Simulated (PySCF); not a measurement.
FH5O2Si2, SMILES O[Si@@H](F)O[SiH3].

Geometry optimised at B3LYP-D3(BJ)/def2-SVP. The structure was generated by enumeration; whether it is a known compound was not checked. One conformer was computed; it need not be the lowest.

Two levels are set side by side: PBE/def2-TZVP (PySCF) and PBE0/def2-TZVP (PySCF). Same geometry, gas phase. Differences are taken from unrounded values.

```csv
quantity,PBE
orbital gap (eV),6.76
highest occupied level (eV),-7.67
lowest empty level (eV),-0.91
dipole moment (D),1.41
mean polarisability (bohr³),56.5
```

### Question
These are the PBE values. What does PBE0 give? (Estimate from the structure and the level; the computed values follow.)

### Answer

| quantity | PBE0 | PBE minus PBE0 |
|---|---|---|
| orbital gap (eV) | 9.11 | -2.35 |
| highest occupied level (eV) | -9.15 | 1.48 |
| lowest empty level (eV) | -0.04 | -0.87 |
| dipole moment (D) | 1.46 | -0.05 |
| mean polarisability (bohr³) | 53.7 | 2.8 |

Without exact exchange PBE keeps part of each electron's self-repulsion, which lifts occupied levels and narrows the gap. PBE's more diffuse valence density responds more strongly to a field. Differences between two approximate levels are no errors against the true value.

Rough cost on one machine, each run with all the roots and properties that it gave: PBE0 against PBE within a factor of 2.
